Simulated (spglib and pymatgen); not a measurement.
Space group I2₁2₁2₁ (No. 24); a = 5.6039 Å, b = 5.6393 Å, c = 11.1157 Å, α = β = γ = 90.00°

| atom | site | symmetry | x | y | z |
|---|---|---|---|---|---|
| Zn | 4c | ..2 | 0.0000 | 0.2500 | 0.6189 |
| Ge | 4c | ..2 | 0.0000 | 0.2500 | 0.1203 |
| P | 4b | .2. | 0.2500 | 0.0057 | 0.0000 |
| As | 4a | 2.. | 0.7491 | 0.0000 | 0.2500 |

In the conventional cell, repeated periodically, the As atom at (0.7491, 0.0000, 0.2500) of the first cell is replaced by Sc; no atom relaxes.

Task: Give the symmetry of the changed crystal and its independent sites.

Result: Monoclinic, point group 2 (order 2, from 4), Pearson symbol mP16. (No energy is implied.) Sites in one of the equivalent settings:

Space group P2 (No. 3); a = 5.639 Å, b = 5.604 Å, c = 11.116 Å, α = β = γ = 90.00°

```json
[
 {"atom": "Zn", "site": "2e", "symmetry": "1", "x": "0.2500", "y": "0.0000", "z": "0.3689"},
 {"atom": "Ge", "site": "2e", "symmetry": "1", "x": "0.2500", "y": "0.5000", "z": "0.6297"},
 {"atom": "P", "site": "2e", "symmetry": "1", "x": "0.5057", "y": "0.2500", "z": "0.2500"},
 {"atom": "P", "site": "2e", "symmetry": "1", "x": "0.0057", "y": "0.7500", "z": "0.7500"},
 {"atom": "As", "site": "1d", "symmetry": "2", "x": "0.5000", "y": "0.7509", "z": "0.5000"},
 {"atom": "As", "site": "1b", "symmetry": "2", "x": "0.0000", "y": "0.2491", "z": "0.5000"},
 {"atom": "Zn", "site": "2e", "symmetry": "1", "x": "0.2500", "y": "0.5000", "z": "0.1311"},
 {"atom": "Ge", "site": "2e", "symmetry": "1", "x": "0.7500", "y": "0.0000", "z": "0.1297"},
 {"atom": "Sc", "site": "1a", "symmetry": "2", "x": "0.0000", "y": "0.2509", "z": "0.0000"},
 {"atom": "As", "site": "1c", "symmetry": "2", "x": "0.5000", "y": "0.7491", "z": "0.0000"}
]
```

The structure is the DFT-relaxed one (GGA, GGA+U or r2SCAN) of Materials Project entry mp-1215593. Analysis: spglib and pymatgen, 0.01 Å.
